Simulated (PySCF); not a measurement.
Gas-phase reaction: 6 C2F5 → 5 C2F6 + 2 C

Method: PySCF energies plus ideal-gas RRHO corrections (1 bar). † marks an energy on the PBE0/def2-TZVP geometry and frequencies; other levels use their own. MP2 freezes the core. 6-31G* has spherical d functions here. Open shells (unrestricted): C2F5 (multiplicity 2), C (multiplicity 3); the rest are closed-shell singlets. Spin-orbit splitting is ignored; it lowers the true energy and changes the entropy of C. B3LYP is the form with VWN-RPA correlation. C2F5: computed as isolated molecules; such fragments, hydroxides, amides, oligomers or adducts are transient or little studied in the gas. MP2 isn't extrapolated to the basis-set limit.

MP2/def2-TZVPP† gives ΔH°(298 K) = 76 kJ.

Task: What do ωB97M-V/def2-TZVP†, B3LYP/6-31G*, PBE0/def2-QZVP† give?

Result: ωB97M-V/def2-TZVP†: 115 kJ; B3LYP/6-31G*: 163 kJ; PBE0/def2-QZVP†: 245 kJ. For scale, ΔH°(298 K) is 76 kJ at this level, 115 kJ at ωB97M-V/def2-TZVP†, and runs from -17 to 313 kJ over the 18 levels computed.
